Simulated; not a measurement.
## One base run on SnO2 (P1, 12 atoms in the cell) and variants with one or two settings moved

```
SnO2
1.0
    5.30523     0.00000     0.00000
    0.00000     3.57147     0.00000
    0.00000     0.00000     7.31033
Sn O
4 8
Direct
  0.77183   0.23804   0.41483
  0.23304   0.74842   0.58505
  0.72883   0.74057   0.92444
  0.27244   0.26771   0.08997
  0.46532   0.74872   0.13472
  0.53587   0.26396   0.86975
  0.02829   0.26475   0.62134
  0.97115   0.74452   0.37646
  0.61613   0.73874   0.61675
  0.37290   0.24836   0.37943
  0.88784   0.25978   0.10611
  0.11635   0.73643   0.88115
```

Base run A: HSE06 run with an electronic-structure code, self-consistent single point.

Its settings: basis.ecutwfc = 420 eV; kpoints.mp_grid.grid = 2 3 2; kpoints.mp_grid.shift = 0.5 0.5 0.5; hamiltonian.xc = hse06; hamiltonian.pseudopotentials = {kind: paw}, with the files named one by one; scf.occupations.method = gaussian; scf.occupations.width = 0.02 eV.

The starting cell comes from a database of computed structures (which also holds hypothetical and non-ambient phases and stackings), without a prior relaxation at this level. Its atoms were displaced at random from the sites of space group no. 62. In the base run, with a pressure of about -8 GPa the cell is away from its equilibrium volume at this level. In the base run, forces exceed 1 eV/Å. The program's pressure includes its estimate of the finite-basis (Pulay) stress. The shifted mesh does not hold Γ, so a gap read on it misses any band edge there.

ΔF is the free energy per atom less that of run A. A dash stands where there is no value to compare (another energy zero or no entropy term, no result, no spin, no clean gap, or a mesh too coarse for one). Absolute energies have different zeros for different potentials, functionals, Hubbard and dispersion terms and are not compared across them.

Runs D, E sample the zone with one or two k-points, far too few for so small a cell.

Run A gave: pressure (GPa) -8.33; largest force (eV/Å) 1.668; gap on the mesh (eV) 4.028; k-points 6.

Runs:
- B: hamiltonian.xc: hse06 → pbesol; hamiltonian.pseudopotentials: {kind: paw}, with the files named one by one → {kind: paw} (the program's default PAW files) [PBEsol]
- C: hamiltonian.xc: hse06 → pbe0 [PBE0]
- D: kpoints.mp_grid.grid: 2 3 2 → 1 2 1
- E: kpoints.mp_grid.grid: 2 3 2 → 2 2 1
- F: kpoints.mp_grid.grid: 2 3 2 → 3 4 2; kpoints.mp_grid.shift: 0.5 0.5 0.5 → default
- G: scf.convergence.dr2_threshold: default (1e-07 eV) → 0.0001 eV
- H: scf.mixing.preconditioner: default (the program chose none) → kerker
- I: scf.mixing.algorithm: default (the program chose MSR1) → anderson; scf.mixing.beta: default → 0.05

### Question
What does run C change against A?

### Answer
The pressure goes from -8.33 to -8.48 GPa, the largest force hardly changes (1.668 to 1.674 eV/Å) and the gap on the mesh goes from 4.028 to 4.772 eV.

| run | ΔF (meV/atom) | pressure (GPa) | largest force (eV/Å) | gap on the mesh (eV) | k-points |
|---|---|---|---|---|---|
| A | 0.00 | -8.33 | 1.668 | 4.028 | 6 |
| B | – | -4.20 | 1.599 | 2.537 | 6 |
| C | – | -8.48 | 1.674 | 4.772 | 6 |
| D | 34.5 | -8.04 | 1.819 | 5.507 | 1 |
| E | -5.4 | -8.63 | 1.609 | 4.823 | 2 |
| F | 3.3 | -8.36 | 1.676 | 1.621 | 14 |
| G | 0.00 | -8.33 | 1.668 | 4.028 | 6 |
| H | 0.00 | -8.33 | 1.668 | 4.028 | 6 |
| I | 0.00 | -8.33 | 1.668 | 4.028 | 6 |

Keys are those of the program.
